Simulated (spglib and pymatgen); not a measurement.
```
CELL_PARAMETERS angstrom
      9.36055     0.00000     0.00000
     -4.68027     8.10647     0.00000
      0.00000     0.00000     3.79663
ATOMIC_POSITIONS crystal
  Yb 0.66667 0.33333 0.00000
  Yb 0.00000 0.00000 0.50000
  Ni 0.70797 0.09093 0.50000
  Ni 0.38297 0.29203 0.50000
  Ni 0.90907 0.61703 0.50000
  Ni 0.77337 0.72153 0.00000
  Ni 0.94817 0.22663 0.00000
  Ni 0.27847 0.05183 0.00000
  Ni 0.54627 0.76263 0.50000
  Ni 0.21637 0.45373 0.50000
  Ni 0.23737 0.78363 0.50000
  Ni 0.48537 0.94763 0.00000
  Ni 0.46227 0.51463 0.00000
  Ni 0.05237 0.53773 0.00000
  As 0.33333 0.66667 0.00000
  As 0.44287 0.07633 0.50000
  As 0.63347 0.55713 0.50000
  As 0.92367 0.36653 0.50000
  As 0.73727 0.95083 0.00000
  As 0.21357 0.26273 0.00000
  As 0.04917 0.78643 0.00000
```

### Question
Compute the reciprocal basis b1, b2, b3 (a_i·b_j = 2π δ_ij).

### Answer
rows in 1/Å:
```
0.6712  0.3875  0.0000
0.0000  0.7751  0.0000
0.0000  0.0000  1.6549
```

Zone volume 0.8610 Å⁻³.

### Question
Reduce the Γ-centred 3×3×6 Monkhorst–Pack mesh by symmetry and time reversal: how many points are left?

### Answer
12 of 54.

### Question
Which high-symmetry points and path would a band plot use?

### Answer
One answer among several that fit: the path of Hinuma et al. (seekpath, lattice type hP2): Γ–M, M–K, K–Γ, Γ–A, A–L, L–H, H–A, L–M, H–K.

```tsv
point	k1	k2	k3
Γ	0.0000	0.0000	0.0000
M	0.5000	0.0000	0.0000
K	0.3333	0.3333	0.0000
A	0.0000	0.0000	0.5000
L	0.5000	0.0000	0.5000
H	0.3333	0.3333	0.5000
```

The structure is the DFT-relaxed one (GGA, GGA+U or r2SCAN) of Materials Project entry mp-865923. Analysis: spglib and pymatgen, 0.01 Å.
